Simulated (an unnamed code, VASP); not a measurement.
# Cross-check of Hf2Ta (Hf2Ta in the C11b ordering) between VASP and the unnamed code, part 2 of 2

Aim: how closely do two programs agree when they are given the same cell, functional and k mesh? The cell is generated by rule, not measured, and may not be a known phase. The cell is taken from a series of runs on this material, whose earlier steps may have relaxed, scaled, displaced or heated it; both programs get it as it stands.

VASP 6.6.1 and the unnamed code.

So far: Starting point; the unnamed code: zone-centre phonons, LDA.

## Step 3: VASP: zone-centre phonons, LDA

Level of this step: LDA; plane waves and PAW (Ta_pv, Hf_pv); invented cell (VASP).

The same cell, functional (in two slightly different forms), mesh and smearing now go to VASP, with its own data sets.

Lines of VASP's logs that name or quote its potential files are left out.

INCAR

```
SYSTEM = Hf2Ta
PREC = Accurate
ENCUT = 500
EDIFF = 1E-08
NELM = 120
ISMEAR = 1
SIGMA = 0.2
LREAL = .FALSE.
ALGO = Normal
GGA = CA
NBANDS = 21
LASPH = .TRUE.
LORBIT = 11
LWAVE = .FALSE.
LCHARG = .FALSE.
ISIF = 2
IBRION = 8
GGA_COMPAT = .FALSE.
KPAR = 2
```

POSCAR

```
Hf2Ta
1.0
    3.3668473677      0.0000000000      0.0000016141
    0.0000000000      3.3668473677      0.0000016141
    1.6834212318      1.6834212318      5.1146079316
Ta Hf
1 2
Direct
    0.0000000000      0.0000000000      0.0000000000
    0.6565653429      0.6565653429      0.6868693142
    0.3434346571      0.3434346571      0.3131306858
```

KPOINTS

```
Automatic mesh
0
Gamma
6 6 6
0 0 0
```

The projector-augmented-wave data sets are Ta_pv and Hf_pv (LDA family, release 64).

Command:

```bash
$ mpirun -np 2 vasp_std
```

Numbers of over 12 decimals in the logs are rounded to 6 here.

What it wrote:

```text
[banner, memory and clock lines left out]
running    2 mpi-ranks, on    1 nodes
 distrk:  each k-point on    1 cores,    2 groups
 distr:  one band on    1 cores,    1 groups

 POSCAR found type information on POSCAR TaHf
 POSCAR found :  2 types and       3 ions
 LDA part: xc-table for (Slater(with rela. corr.)+CA(PZ))
 , standard interpolation
 POSCAR, INCAR and KPOINTS ok, starting setup
 FFT: planning ... GRIDC
 FFT: planning ... GRID_SOFT
 FFT: planning ... GRID
 WAVECAR not read
 entering main loop
       N       E                     dE             d eps       ncg     rms          rms(c)
DAV:   1     0.161775817674E+03    0.16178E+03   -0.16786E+04  1268   0.138E+03
DAV:   2    -0.274827690256E+02   -0.18926E+03   -0.18258E+03  1410   0.356E+02
DAV:   3    -0.347619190502E+02   -0.72792E+01   -0.67272E+01  1693   0.521E+01
DAV:   4    -0.348838576295E+02   -0.12194E+00   -0.12089E+00  1586   0.641E+00
DAV:   5    -0.348867377395E+02   -0.28801E-02   -0.28788E-02  1606   0.791E-01    0.716E+01
DAV:   6    -0.340669078219E+02    0.81983E+00   -0.10453E+00  1393   0.661E+00    0.429E+01
DAV:   7    -0.339636592107E+02    0.10325E+00   -0.21000E+00  1503   0.894E+00    0.519E+00
DAV:   8    -0.338093549409E+02    0.15430E+00   -0.10823E+00  1529   0.487E+00    0.354E+00
DAV:   9    -0.337927068018E+02    0.16648E-01   -0.84579E-02  1546   0.147E+00    0.635E-01
DAV:  10    -0.337924485031E+02    0.25830E-03   -0.60057E-03  1532   0.492E-01    0.367E-01
DAV:  11    -0.337923554235E+02    0.93080E-04   -0.46532E-04  1635   0.125E-01    0.860E-02
DAV:  12    -0.337923627864E+02   -0.73629E-05   -0.51185E-05  1664   0.426E-02    0.134E-01
DAV:  13    -0.337923555106E+02    0.72758E-05   -0.24902E-05  1515   0.259E-02    0.106E-02
DAV:  14    -0.337923555961E+02   -0.85565E-07   -0.12837E-06  1526   0.709E-03    0.604E-03
DAV:  15    -0.337923555970E+02   -0.89540E-09   -0.49566E-08  1321   0.109E-03
   1 F= -.33792356E+02 E0= -.33791933E+02  d E =-.126671E-02
 Linear response reoptimize wavefunctions to high precision
DAV:   1    -0.337923555943E+02    0.27230E-08   -0.87101E-09  1415   0.494E-04
DAV:   2    -0.337923555944E+02   -0.78671E-10   -0.40339E-10   970   0.143E-04
 Linear response DOF=           4
 Linear response progress:
  Degree of freedom:   1/  4
       N       E                     dE             d eps       ncg     rms          rms(c)
RMM:   1    -0.137114674399E+00   -0.13711E+00    0.13464E+01  2265   0.219E+01
RMM:   2    -0.172381502323E+00   -0.35267E-01   -0.39331E-02  2915   0.122E+00    0.188E-01
RMM:   3    -0.172272825947E+00    0.10868E-03   -0.55442E-03  3503   0.281E-01    0.125E-01
RMM:   4    -0.172049656253E+00    0.22317E-03   -0.49221E-04  3750   0.977E-02    0.489E-02
RMM:   5    -0.171915190141E+00    0.13447E-03   -0.85600E-05  3763   0.325E-02    0.166E-02
RMM:   6    -0.171849125911E+00    0.66064E-04   -0.93137E-06  3901   0.121E-02    0.552E-03
RMM:   7    -0.171842686215E+00    0.64397E-05   -0.62678E-06  3909   0.512E-03    0.216E-03
RMM:   8    -0.171839188792E+00    0.34974E-05    0.14426E-06  3807   0.285E-03    0.455E-04
RMM:   9    -0.171840811629E+00   -0.16228E-05   -0.12749E-06  3996   0.156E-03    0.376E-04
RMM:  10    -0.171841861896E+00   -0.10503E-05    0.18608E-08  3869   0.922E-04    0.118E-04
RMM:  11    -0.171842064720E+00   -0.20282E-06   -0.28676E-07  3971   0.630E-04    0.543E-05
RMM:  12    -0.171842118415E+00   -0.53695E-07    0.14906E-07  3964   0.440E-04    0.233E-05
RMM:  13    -0.171842117999E+00    0.41565E-09   -0.86444E-08  3988   0.332E-04    0.192E-05
 first order change of Fermi-energy   0.22340E-03
 force on displaced ion       1 direction 1 :  -8.489  -0.000  -0.000
 Linear response progress:
  Degree of freedom:   2/  4
       N       E                     dE             d eps       ncg     rms          rms(c)
RMM:   1    -0.165460139372E+00   -0.16546E+00    0.13375E+01  1710   0.214E+01
RMM:   2    -0.204412595674E+00   -0.38952E-01   -0.41690E-02  1976   0.122E+00    0.614E-01
RMM:   3    -0.202909113679E+00    0.15035E-02   -0.74449E-03  2279   0.330E-01    0.354E-01
RMM:   4    -0.202405116753E+00    0.50400E-03   -0.11019E-03  2180   0.130E-01    0.179E-01
RMM:   5    -0.202021577318E+00    0.38354E-03   -0.18312E-04  2280   0.675E-02    0.192E-02
RMM:   6    -0.201991957263E+00    0.29620E-04   -0.51900E-05  2445   0.210E-02    0.915E-03
RMM:   7    -0.201972736005E+00    0.19221E-04   -0.12898E-05  2387   0.918E-03    0.319E-03
RMM:   8    -0.201969255566E+00    0.34804E-05   -0.69866E-06  2460   0.422E-03    0.166E-03
RMM:   9    -0.201970176841E+00   -0.92128E-06    0.21070E-06  2480   0.227E-03    0.473E-04
RMM:  10    -0.201970677430E+00   -0.50059E-06    0.14868E-06  2659   0.130E-03    0.357E-04
RMM:  11    -0.201971002271E+00   -0.32484E-06    0.16516E-06  2435   0.805E-04    0.138E-04
RMM:  12    -0.201971151878E+00   -0.14961E-06    0.12217E-06  2725   0.519E-04    0.453E-05
RMM:  13    -0.201971124253E+00    0.27625E-07    0.11887E-06  2510   0.372E-04    0.852E-05
RMM:  14    -0.201971183087E+00   -0.58833E-07    0.10228E-06  2476   0.288E-04    0.639E-05
RMM:  15    -0.201971229596E+00   -0.46509E-07    0.86353E-07  2639   0.233E-04    0.397E-05
RMM:  16    -0.201971236587E+00   -0.69912E-08    0.82265E-07  2675   0.177E-04    0.386E-05
RMM:  17    -0.201971258301E+00   -0.21714E-07    0.55591E-07  2374   0.148E-04    0.408E-05
RMM:  18    -0.201971271585E+00   -0.13284E-07    0.53395E-07  2652   0.135E-04    0.355E-05
 first order change of Fermi-energy   0.63608E-03
 force on displaced ion       1 direction 3 :   0.000   0.000  -4.894
 Linear response progress:
  Degree of freedom:   3/  4
       N       E                     dE             d eps       ncg     rms          rms(c)
RMM:   1    -0.207384346028E+00   -0.20738E+00    0.48072E+00  2939   0.111E+01
RMM:   2    -0.211999490097E+00   -0.46151E-02   -0.48617E-02  4399   0.114E+00    0.659E-01
RMM:   3    -0.211910469750E+00    0.89020E-04   -0.83759E-03  5030   0.288E-01    0.156E-01
RMM:   4    -0.211786384042E+00    0.12409E-03   -0.13763E-03  6325   0.104E-01    0.217E-01
RMM:   5    -0.211596375766E+00    0.19001E-03   -0.15322E-04  5985   0.369E-02    0.756E-02
RMM:   6    -0.211436625212E+00    0.15975E-03   -0.53169E-05  6243   0.240E-02    0.404E-02
RMM:   7    -0.211423836761E+00    0.12788E-04   -0.11719E-05  6161   0.849E-03    0.119E-02
RMM:   8    -0.211421602464E+00    0.22343E-05   -0.18785E-06  6038   0.463E-03    0.479E-03
RMM:   9    -0.211422535205E+00   -0.93274E-06   -0.11504E-06  6118   0.295E-03    0.729E-03
RMM:  10    -0.211424543439E+00   -0.20082E-05   -0.79733E-06  6234   0.156E-03    0.210E-03
RMM:  11    -0.211425327145E+00   -0.78371E-06   -0.44322E-06  6521   0.953E-04    0.240E-04
RMM:  12    -0.211425972094E+00   -0.64495E-06   -0.30320E-06  6349   0.583E-04    0.839E-04
RMM:  13    -0.211425880335E+00    0.91758E-07   -0.16545E-06  6004   0.397E-04    0.904E-05
RMM:  14    -0.211425968039E+00   -0.87703E-07   -0.12665E-06  6243   0.270E-04    0.982E-05
RMM:  15    -0.211425838664E+00    0.12937E-06   -0.73231E-07  6132   0.212E-04    0.199E-04
RMM:  16    -0.211426045699E+00   -0.20704E-06   -0.49276E-07  6077   0.180E-04    0.142E-04
RMM:  17    -0.211426207184E+00   -0.16148E-06   -0.24134E-07  6567   0.152E-04    0.431E-05
RMM:  18    -0.211426248701E+00   -0.41517E-07   -0.17014E-07  6504   0.121E-04    0.388E-05
RMM:  19    -0.211426249139E+00   -0.43826E-09   -0.10446E-07  6373   0.108E-04    0.378E-05
RMM:  20    -0.211426251269E+00   -0.21302E-08   -0.72928E-08  6446   0.102E-04    0.273E-05
 first order change of Fermi-energy   0.63306E-04
 force on displaced ion       2 direction 1 :  -6.200  -0.000   0.007
 Linear response progress:
  Degree of freedom:   4/  4
       N       E                     dE             d eps       ncg     rms          rms(c)
RMM:   1    -0.231867163463E+00   -0.23187E+00    0.49466E+00  1354   0.112E+01
RMM:   2    -0.239658099155E+00   -0.77909E-02   -0.48891E-02  2030   0.114E+00    0.838E-01
RMM:   3    -0.239889945504E+00   -0.23185E-03   -0.13956E-02  2284   0.437E-01    0.403E-01
RMM:   4    -0.238522495339E+00    0.13675E-02   -0.25141E-03  2300   0.214E-01    0.260E-01
RMM:   5    -0.238502384406E+00    0.20111E-04   -0.27880E-04  2645   0.666E-02    0.213E-01
RMM:   6    -0.238303795322E+00    0.19859E-03   -0.62568E-05  2538   0.297E-02    0.753E-02
RMM:   7    -0.238201450318E+00    0.10235E-03   -0.21035E-05  2694   0.195E-02    0.251E-02
RMM:   8    -0.238191377436E+00    0.10073E-04    0.14692E-06  2741   0.624E-03    0.223E-02
RMM:   9    -0.238194528068E+00   -0.31506E-05    0.23725E-06  2701   0.344E-03    0.701E-03
RMM:  10    -0.238190427284E+00    0.41008E-05    0.24381E-06  2817   0.181E-03    0.142E-03
RMM:  11    -0.238190302551E+00    0.12473E-06   -0.17138E-06  2571   0.111E-03    0.388E-04
RMM:  12    -0.238190139400E+00    0.16315E-06   -0.24842E-07  2786   0.559E-04    0.576E-04
RMM:  13    -0.238189896288E+00    0.24311E-06   -0.71876E-07  2706   0.336E-04    0.833E-05
RMM:  14    -0.238189754549E+00    0.14174E-06   -0.25852E-07  2826   0.221E-04    0.644E-05
[...]
RMM:  39    -0.238189691170E+00   -0.10654E-09   -0.11990E-07  2230   0.889E-05    0.176E-06
RMM:  40    -0.238189691094E+00    0.76403E-10   -0.12578E-07  2223   0.889E-05    0.131E-06
RMM:  41    -0.238189691119E+00   -0.25227E-10   -0.12181E-07  2219   0.889E-05    0.188E-06
RMM:  42    -0.238189691187E+00   -0.68013E-10   -0.12294E-07  2217   0.889E-05    0.149E-06
RMM:  43    -0.238189691232E+00   -0.45016E-10   -0.11782E-07  2218   0.889E-05    0.194E-06
RMM:  44    -0.238189691127E+00    0.10529E-09   -0.12550E-07  2215   0.889E-05    0.155E-06
RMM:  45    -0.238189691210E+00   -0.82761E-10   -0.11782E-07  2218   0.889E-05    0.200E-06
RMM:  46    -0.238189691256E+00   -0.46706E-10   -0.12288E-07  2214   0.889E-05    0.172E-06
 first order change of Fermi-energy  -0.35416E-01
 force on displaced ion       2 direction 3 :   0.000   0.000  -6.706
 Linear response finished
```

OUTCAR, selected parts (step 3):

```text
ion  position               nearest neighbor table
   1  0.000  0.000  0.000-   2 2.87   3 2.87   2 2.87   2 2.87   3 2.87   3 2.87   2 2.87   3 2.87
                             3 3.51   2 3.51
   2  0.657  0.657  0.687-   1 2.87   1 2.87   1 2.87   1 2.87   3 3.05   3 3.05   3 3.05   3 3.05
                             3 3.20   1 3.51
   3  0.343  0.343  0.313-   1 2.87   1 2.87   1 2.87   1 2.87   2 3.05   2 3.05   2 3.05   2 3.05
                             2 3.20   1 3.51

  LATTYP: Found a body centered tetragonal cell.
 ALAT       =     3.3668473677
 C/A-ratio  =     3.0382169186

 Subroutine GETGRP returns: Found 16 space group operations
 (whereof 16 operations were pure point group operations)

The static configuration has the point symmetry D_4h.

 Found     30 irreducible k-points:

   k-points           NKPTS =     30   k-points in BZ     NKDIM =     30   number of bands    NBANDS=     21

   dimension x,y,z NGX =    28 NGY =   28 NGZ =   42
   dimension x,y,z NGXF=    56 NGYF=   56 NGZF=   84

   ENCUT  =  500.0 eV  36.75 Ry    6.06 a.u.   6.14  6.14 10.29*2*pi/ulx,y,z

   NELECT =      31.0000    total number of electrons

 k-points in reciprocal lattice and weights: Automatic mesh
   0.00000000  0.00000000  0.00000000       0.005
   0.16666667 -0.00000000 -0.00000000       0.037
   0.33333333 -0.00000000 -0.00000000       0.037
   0.50000000 -0.00000000  0.00000000       0.019
   0.16666667  0.16666667 -0.00000000       0.037
   0.33333333  0.16666667  0.00000000       0.074
   0.50000000  0.16666667 -0.00000000       0.074
  -0.33333333  0.16666667 -0.00000000       0.074
  -0.16666667  0.16666667  0.00000000       0.019
[...]
-0.16666667 -0.16666667  0.33333333       0.019
   0.00000000  0.00000000  0.50000000       0.005

 average (electrostatic) potential at core
       1 -36.9753       2 -36.3569       3 -36.3569

  Total        0.4756874      0.4756874     -0.2149947     -0.0000000      0.0000003      0.0000003
  in kB       13.1453792     13.1453792     -5.9412706     -0.0000000      0.0000092      0.0000092
  external PRESSURE =       6.7831626 kB  Pullay stress =       0.0000000 kB

  energy-cutoff  :      500.00
  volume of cell :       57.98
      direct lattice vectors                 reciprocal lattice vectors
     3.366847368  0.000000000  0.000001614     0.297013808  0.000000047 -0.097759092
     0.000000000  3.366847368  0.000001614     0.000000047  0.297013808 -0.097759092
     1.683421232  1.683421232  5.114607932    -0.000000094 -0.000000094  0.195518470

 POSITION                                       TOTAL-FORCE (eV/Angst)
 -----------------------------------------------------------------------------------
      0.00000      0.00000      0.00000        -0.000000     -0.000000      0.000000
      3.36685      3.36685      3.51307        -0.000000     -0.000000      0.054590
      1.68342      1.68342      1.60154         0.000000      0.000000     -0.054590
 -----------------------------------------------------------------------------------
    total drift:                               -0.000000     -0.000000     -0.000000

 Eigenvectors and eigenvalues of the dynamical matrix
 ----------------------------------------------------

   1 f  =    4.141328 THz    26.020731 2PiTHz  138.139832 cm-1    17.127149 meV
             X         Y         Z           dx          dy          dz
      0.000000  0.000000  0.000000    -0.578233   -0.578108   -0.000001
      3.366846  3.366846  3.513069     0.287884    0.287822    0.000000
      1.683423  1.683423  1.601542     0.287884    0.287822    0.000000

   2 f  =    4.141328 THz    26.020731 2PiTHz  138.139832 cm-1    17.127149 meV
             X         Y         Z           dx          dy          dz
      0.000000  0.000000  0.000000     0.578108   -0.578233   -0.000000
      3.366846  3.366846  3.513069    -0.287822    0.287884    0.000000
      1.683423  1.683423  1.601542    -0.287822    0.287884    0.000000

   3 f  =    3.878230 THz    24.367638 2PiTHz  129.363832 cm-1    16.039064 meV
             X         Y         Z           dx          dy          dz
      0.000000  0.000000  0.000000     0.000000   -0.000000    0.000000
      3.366846  3.366846  3.513069     0.000000    0.000000   -0.707107
      1.683423  1.683423  1.601542    -0.000000   -0.000000    0.707107

   4 f  =    3.360848 THz    21.116828 2PiTHz  112.105807 cm-1    13.899342 meV
             X         Y         Z           dx          dy          dz
      0.000000  0.000000  0.000000     0.000000    0.000000    0.000000
      3.366846  3.366846  3.513069     0.499677    0.500323    0.000000
      1.683423  1.683423  1.601542    -0.499677   -0.500323   -0.000000

   5 f  =    3.360848 THz    21.116828 2PiTHz  112.105807 cm-1    13.899342 meV
             X         Y         Z           dx          dy          dz
      0.000000  0.000000  0.000000    -0.000000    0.000000    0.000000
      3.366846  3.366846  3.513069    -0.500323    0.499677   -0.000000
      1.683423  1.683423  1.601542     0.500323   -0.499677    0.000000

   6 f  =    3.151803 THz    19.803359 2PiTHz  105.132815 cm-1    13.034802 meV
             X         Y         Z           dx          dy          dz
      0.000000  0.000000  0.000000    -0.000000   -0.000000    0.815724
      3.366846  3.366846  3.513069     0.000000    0.000000   -0.409019
      1.683423  1.683423  1.601542     0.000000    0.000000   -0.409019

   7 f/i=    0.005961 THz     0.037454 2PiTHz    0.198838 cm-1     0.024653 meV
             X         Y         Z           dx          dy          dz
      0.000000  0.000000  0.000000    -0.000000   -0.000000    0.578441
      3.366846  3.366846  3.513069    -0.000000   -0.000000    0.576804
      1.683423  1.683423  1.601542    -0.000000   -0.000000    0.576804

   8 f/i=    0.021699 THz     0.136338 2PiTHz    0.723796 cm-1     0.089739 meV
             X         Y         Z           dx          dy          dz
      0.000000  0.000000  0.000000     0.341514    0.463472    0.000000
      3.366846  3.366846  3.513069     0.342976    0.465456    0.000000
      1.683423  1.683423  1.601542     0.342976    0.465456    0.000000

   9 f/i=    0.021699 THz     0.136338 2PiTHz    0.723796 cm-1     0.089739 meV
             X         Y         Z           dx          dy          dz
      0.000000  0.000000  0.000000     0.463472   -0.341514    0.000000
      3.366846  3.366846  3.513069     0.465456   -0.342976    0.000000
      1.683423  1.683423  1.601542     0.465456   -0.342976    0.000000

 ELASTIC MODULI CONTR FROM IONIC RELAXATION (kBar)
 Direction    XX          YY          ZZ          XY          YZ          ZX
 --------------------------------------------------------------------------------
 XX         -70.2393    -70.2393    -79.3891     -0.0000      0.0000      0.0000
 YY         -70.2393    -70.2393    -79.3891     -0.0000      0.0000      0.0000
 ZZ         -79.3891    -79.3891    -89.7307     -0.0000      0.0000     -0.0000
 XY          -0.0000     -0.0000     -0.0000     -0.0000      0.0000      0.0000
 YZ           0.0000      0.0000      0.0000      0.0000     -1.1633      0.0000
 ZX           0.0000      0.0000     -0.0000      0.0000      0.0000     -7.6029
 --------------------------------------------------------------------------------
```

## Step 4: Comparison

Known differences besides the potentials themselves: the two LDA forms differ slightly; VASP's run holds the zone centre alone; the data sets hold 65 valence electrons in the unnamed code (on its default PAW (the set named soft_2) files) and 31 in VASP; the cutoff is 420 eV in the unnamed code and 500 eV in VASP; VASP's log shows a relativistic correction to its local exchange, the unnamed code's none. Total energies have different zeros and are not compared.

Compared:

```csv
quantity,unnamed code,VASP,difference
optical mode 1 (cm⁻¹),104.2,105.1,-0.85 %
optical mode 2 to 3 (cm⁻¹),110.2,112.1,-1.74 %
optical mode 4 (cm⁻¹),129.8,129.4,+0.36 %
optical mode 5 to 6 (cm⁻¹),137.9,138.1,-0.14 %
```

Modes are paired by rising frequency, not by their patterns, so a pair may set unlike modes beside each other; they are those without the splitting of longitudinal modes.

## Step 5: Results

* r.m.s. difference of the optical zone-centre modes, each program's sorted by frequency (zone-centre phonons, LDA): 1.2 cm⁻¹
* difference in optical mode 2 to 3 (zone-centre phonons, LDA): -1.7 %

**Reading.** The r.m.s. difference of the optical zone-centre modes, each program's sorted by frequency is 1.2 cm⁻¹ (zone-centre phonons, LDA). The data sets hold unlike numbers of valence electrons (65 in the unnamed code and 31 in VASP), so part of the differences may come from the potentials. Among the rows given in per cent, the largest difference of the zone-centre phonons, LDA pair is in optical mode 2 to 3, -1.7 %. Such differences can come from data sets, numerical settings and the points named under the comparisons, not from the functional's error against experiment.

[Lines on the potential files, build, host, timing and source positions are cut from VASP's logs without a mark.]

[Logs are printed without paths, hosts, clocks, repeated set-up lines and the standing remarks that a program may print on its own settings, such as how far it seeks lower states.]

[Hosts, paths, dates, database ids (printed as entryN), source tags and the programs' standing remarks are cut or masked in the printed files.]

[VASP runs that did not converge can be left out without a line of their own.]
